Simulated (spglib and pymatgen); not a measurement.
The cell below is in an arbitrary setting: basis, origin, orientation and order of atoms are not standard.

```
CELL_PARAMETERS angstrom
    -10.92514    -3.56571     5.17791
     -8.28989    -2.73192   -15.13897
     12.60116    -0.43828     8.82675
ATOMIC_POSITIONS crystal
  Bi 0.34099 0.46090 0.59536
  Bi 0.34099 0.09388 0.72834
  Bi 0.46336 0.05949 0.06186
  Bi 0.00215 0.25504 0.04174
  Bi 0.49323 0.74612 0.53282
  Bi 0.49323 0.11314 0.39984
  Bi 0.46336 0.74003 0.24240
  Bi 0.84991 0.96982 0.10428
  Bi 0.87978 0.65645 0.57524
  Bi 0.00215 0.62206 0.90876
  Bi 0.87978 0.97591 0.39470
  Bi 0.84991 0.60280 0.23726
  Tb 0.64063 0.64212 0.32176
  Tb 0.43354 0.09483 0.56738
  Tb 0.64063 0.51194 0.69158
  Tb 0.13588 0.96727 0.14216
  Tb 0.16759 0.65955 0.67903
  Tb 0.17555 0.05639 0.95807
  Tb 0.54979 0.43063 0.33231
  Tb 0.20726 0.53865 0.78492
  Tb 0.54979 0.54175 0.94343
  Tb 0.20726 0.74867 0.49494
  Tb 0.17555 0.16751 0.56919
  Tb 0.79335 0.17419 0.69367
  Tb 0.70251 0.20400 0.94552
  Tb 0.43354 0.64505 0.61760
  Tb 0.90960 0.62111 0.06972
  Tb 0.13588 0.17729 0.85218
  Tb 0.90960 0.07089 0.01950
  Tb 0.16759 0.54843 0.06791
  Tb 0.79335 0.28531 0.30479
  Tb 0.70251 0.07382 0.31534
```

Question: What is the symmetry of this crystal? Give space group, standard cell and sites.

Answer: Orthorhombic, point group mmm, Pearson symbol oP32; the primitive cell holds 32 atoms. Sites, in one of the equivalent choices of origin:

Space group Pnma (No. 62); a = 8.2753 Å, b = 9.5080 Å, c = 12.1033 Å, α = 90.00°, β = 90.00°, γ = 90.00°

```csv
atom,site,symmetry,x,y,z
Tb,4c,.m.,0.1450,0.2500,0.7143
Tb,8d,1,0.1944,0.5629,0.4411
Tb,4c,.m.,0.4749,0.2500,0.4880
Tb,4c,.m.,0.3151,0.2500,0.2191
Bi,4c,.m.,0.0903,0.2500,0.4582
Bi,8d,1,0.0665,0.5045,0.1739
```

The structure is the DFT-relaxed one (GGA, GGA+U or r2SCAN) of Materials Project entry mp-31463. By spglib and pymatgen, symprec 0.01 Å.
